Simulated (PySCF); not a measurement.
Gas-phase reaction: SiH3 + C3H4 (cyclic) + 2 SiH4 ⇌ 3 CH3SiH2

Energies from PySCF (xtb for GFN2), thermal terms from the rigid-rotor harmonic-oscillator model, ideal gas at 1 bar. † marks an energy on the PBE0/def2-TZVP geometry and frequencies; other levels use their own. 6-31G* has spherical d functions here. Open shells (unrestricted): SiH3 (multiplicity 2), CH3SiH2 (multiplicity 2); the rest are closed-shell singlets. GFN2 has no spin-polarisation term. B3LYP is the form with VWN-RPA correlation. CH3SiH2: computed as isolated molecules; such fragments, hydroxides, amides, oligomers or adducts are transient or little studied in the gas.

B3LYP/6-31G* gives ΔH°(298 K) = -115 kJ.

Task: What do GFN2-xTB, PBE0/def2-SVP†, PBE0/def2-QZVP† give?

Result: GFN2-xTB: 120 kJ; PBE0/def2-SVP†: -138 kJ; PBE0/def2-QZVP†: -148 kJ. For scale, ΔH°(298 K) is -115 kJ at this level, -106 kJ at ωB97M-V/def2-TZVP†, and runs from -164 to 120 kJ over the 20 levels computed († marks an energy on the PBE0/def2-TZVP geometry).
